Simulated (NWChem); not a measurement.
# CH$_{4}$OPbS, singlet; SMILES C[O][Pb][SH]

```xyz
8

Pb    -0.1086    -0.5616     0.0005
O      1.7992     0.3124    -0.0024
C      2.1369     1.6605     0.0003
H      2.9297     1.8588    -0.7466
H      1.2900     2.3364    -0.2356
H      2.5361     1.9732     0.9853
S     -1.4050     1.6512     0.0020
H     -2.5881     0.9980    -0.0581
```
Atoms are numbered in this order, from 1.

Results from NWChem. Low-valent species are run as closed-shell singlets; no triplet was tried in these runs. The geometry was optimised at PBE0/def2-SVP. def2 effective core potentials on Pb; no spin-orbit coupling. Level r2SCAN/def2-SVP: energy and gradient on several grids; changes count from the extra-fine grid, which is no exact limit either.

```csv
grid,size of the energy change (μHa),largest change of a gradient component (μHa/bohr),"time, medium = 1 (rough)"
xcoarse,2000,10000,about 1
coarse,100,1000,about 1
medium,100,200,about 1
fine,< 10,40,about 1
xfine,< 10,< 30,2
```
